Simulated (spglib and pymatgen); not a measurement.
Space group P6₃/mmc (No. 194); a = b = 6.0130 Å, c = 14.7227 Å, α = β = 90.00°, γ = 120.00°

```json
[
 {"atom": "Rb", "site": "2b", "symmetry": "-6m2", "x": "0.0000", "y": "0.0000", "z": "0.2500"},
 {"atom": "Rb", "site": "4f", "symmetry": "3m.", "x": "0.3333", "y": "0.6667", "z": "0.0953"},
 {"atom": "Co", "site": "4f", "symmetry": "3m.", "x": "0.6667", "y": "0.3333", "z": "0.1537"},
 {"atom": "Co", "site": "2a", "symmetry": "-3m.", "x": "0.0000", "y": "0.0000", "z": "0.0000"},
 {"atom": "F", "site": "6h", "symmetry": "mm2", "x": "0.5181", "y": "0.0362", "z": "0.2500"},
 {"atom": "F", "site": "12k", "symmetry": ".m.", "x": "0.3310", "y": "0.1655", "z": "0.0800"}
]
```

Task: Treat the ions as point charges Rb +1, Co +2, F -1: what are the Madelung potentials and the lattice sum per formula unit?

Result: Ewald energy -42.31 eV per RbCoF3 (-4082 kJ/mol). Potentials: Rb (2b) -9.16 V, Rb (4f) -9.13 V, Co (4f) -20.74 V, Co (2a) -21.42 V, F (6h) 10.93 V, F (12k) 11.31 V (zero of potential: the cell average). This is the point-charge term alone, without repulsion, polarisation or covalency.

The structure is the DFT-relaxed one (GGA, GGA+U or r2SCAN) of Materials Project entry mp-541814. By spglib and pymatgen, symprec 0.01 Å.
